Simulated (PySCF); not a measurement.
Gas-phase reaction: 2 CHCl + 3 CH3 ⇌ CHCl2 + 2 C2H5

Method: PySCF energies plus ideal-gas RRHO corrections (1 bar). S°(298 K) at PBE0/def2-TZVP differs from the NASA 1993 table for C2H5 (+9 J/mol/K); whether the harmonic model or the table's entry is off was not settled. † marks an energy on the PBE0/def2-TZVP geometry and frequencies; other levels use their own. CCSD(T) freezes the core. 6-31G* has spherical d functions here. Open shells (unrestricted): CH3 (multiplicity 2), CHCl2 (multiplicity 2), C2H5 (multiplicity 2); the rest are closed-shell singlets. CHCl2: computed as isolated molecules; such fragments, hydroxides, amides, oligomers or adducts are transient or little studied in the gas. CCSD(T) isn't extrapolated to the basis-set limit; its ΔH°(298 K) is -759.0 kJ in def2-SVP and -731.8 kJ in def2-TZVPP. The harmonic model lacks anharmonicity and excited electronic states, which grow with temperature; levels with a mode under 35 cm⁻¹ are left out. Internal rotation in C2H5 is treated as a harmonic vibration of one conformer, which makes the entropy rough. Warning, large T1 diagnostic: CHCl (CCSD(T)/def2-TZVPP†).

| level | ΔE electronic, kJ | ΔH°(298 K), kJ | ΔS°(298 K), J/K | ΔG°(2000 K), kJ |
|---|---|---|---|---|
| CCSD(T)/def2-TZVPP† | -776 | -732 | -259 | -214 |
| HF/6-31G* | -737 | -685 | -278 | -115 |
| M06-2X/def2-TZVP† | -815 | -770 | -259 | -252 |
| PBE/def2-TZVP† | -830 | -785 | -259 | -267 |
| PBE0/def2-SVP† | -888 | -844 | -259 | -326 |
| r2SCAN/def2-TZVP† | -829 | -784 | -259 | -266 |
ΔH° is lowest at PBE0/def2-SVP† and highest at HF/6-31G*. No reference value is set beside these.
